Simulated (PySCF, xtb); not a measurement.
pentachlorodisilane (Cl5HSi2), SMILES Cl[Si]([SiH](Cl)Cl)(Cl)Cl.

Geometry: ωB97X-D3(BJ)/def2-SVP. The values are those of a single conformer.

The numbers are results of PySCF with IEF-PCM-ωB97X/def2-SVP, not measurements.

The values are the electrostatic part of the solvation free energy, E(continuum) − E(gas) at the gas-phase geometry, in a cavity of scaled van der Waals radii (PySCF's table); cavitation and dispersion terms are not included. In vacuum the orbital gap is 11.96 eV. The dipole moment in vacuum is 1.12 D.

Computed values in water (ε = 78.36), 1-octanol (ε = 9.86), acetone (ε = 20.49):
| solvent | ε | ΔG(elec) (kcal/mol) | dipole (D) | gap (eV) |
|---|---|---|---|---|
| water | 78.36 | -1.8 | 1.59 | 12.02 |
| 1-octanol | 9.86 | -1.5 | 1.51 | 12.01 |
| acetone | 20.49 | -1.7 | 1.55 | 12.02 |

For comparison, GFN2-xTB/ALPB(water) (xtb, at the GFN2-xTB geometry, all terms of that model) gives -2.1 kcal/mol.
